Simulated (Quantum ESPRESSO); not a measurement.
Field gradients of Rb2LiTlBr6 from the PAW reconstruction of the field gradient on a scalar-relativistic PBE ground state (a modified build of Quantum ESPRESSO, JTH datasets), 20 Ha, k-mesh 4×4×4 through Γ:

```
LiRb2TlBr6
1.0
    0.00000     5.54100     5.54100
    5.54100     0.00000     5.54100
    5.54100     5.54100     0.00000
Rb Li Tl Br
2 1 1 6
Direct
  0.75000   0.75000   0.75000
  0.25000   0.25000   0.25000
  0.50000   0.50000   0.50000
  0.00000   0.00000   0.00000
  0.74846   0.25154   0.25154
  0.25154   0.74846   0.74846
  0.25154   0.74846   0.25154
  0.74846   0.25154   0.74846
  0.25154   0.25154   0.74846
  0.74846   0.74846   0.25154
```
The geometry is a computed Materials Project entry, not a measured one. It is Rb2LiTlBr6 in Fm-3m; whether this form has been observed was not checked. Stability against distortions was not tested.

Vzz is the sum of three terms, each taken along its main axis: the smooth valence density, the ions (nucleus and frozen core) with the augmentation charges of all other spheres, and the all-electron minus smooth density in the atom's own sphere. The split hangs on the datasets.  Cores are frozen. Against all-electron runs on small test molecules, this scheme's |Vzz| missed by −5 % on Br.

```json
[
 {"site": "Br (atoms 5, 6, 7, 8, 9, 10)", "smooth valence density": "0.005", "ions and other spheres": "0.080", "own sphere": "…", "Vzz (a.u.)": "…"}
]
```

Problem. What belongs in the gaps?

Solution. 
- Br (atoms 5, 6, 7, 8, 9, 10), own sphere: 3.194
- Br (atoms 5, 6, 7, 8, 9, 10), Vzz (a.u.): 3.279
